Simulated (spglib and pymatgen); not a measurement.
Simulated powder pattern, Fe Kα, λ = 1.93735 Å (kinematic, ideal powder, no thermal factors, no anomalous dispersion; the 14 strongest lines at most, above 1 %, up to 2θ = 90°):

```tsv
2θ (°)	I/Imax (%)
5.91	23
17.80	20
29.88	57
33.28	18
33.83	37
35.44	100
37.99	16
41.33	35
45.33	15
49.87	18
54.87	42
59.47	59
66.10	34
67.97	34
```

Q: To which candidate does the pattern belong?
A. Zn(InS2)2, P-3m1 (No. 164), a = b = 3.9236 Å, c = 26.6088 Å, α = β = 90.00°, γ = 120.00°
B. Cs2Zn3S4, Ibam (No. 72), a = 5.8280 Å, b = 11.3705 Å, c = 13.9710 Å, α = β = γ = 90.00°
C. Zn3(InS3)2, P3m1 (No. 156), a = b = 3.9062 Å, c = 18.7841 Å, α = β = 90.00°, γ = 120.00°
D. Zn2In2S5, P6₃mc (No. 186), a = b = 3.9214 Å, c = 31.0452 Å, α = β = 90.00°, γ = 120.00°

A: C, Zn3(InS3)2, P3m1 (No. 156), a = b = 3.9062 Å, c = 18.7841 Å, α = β = 90.00°, γ = 120.00°

Other candidates: Zn(InS2)2, DFT-relaxed, Materials Project mp-21409; Cs2Zn3S4, DFT-relaxed, Materials Project mp-505633; Zn2In2S5, DFT-relaxed, Materials Project mp-560806.

Coordinates from mp-637614 of the Materials Project (computed, not measured). (spglib and pymatgen; tolerance 0.01 Å.)
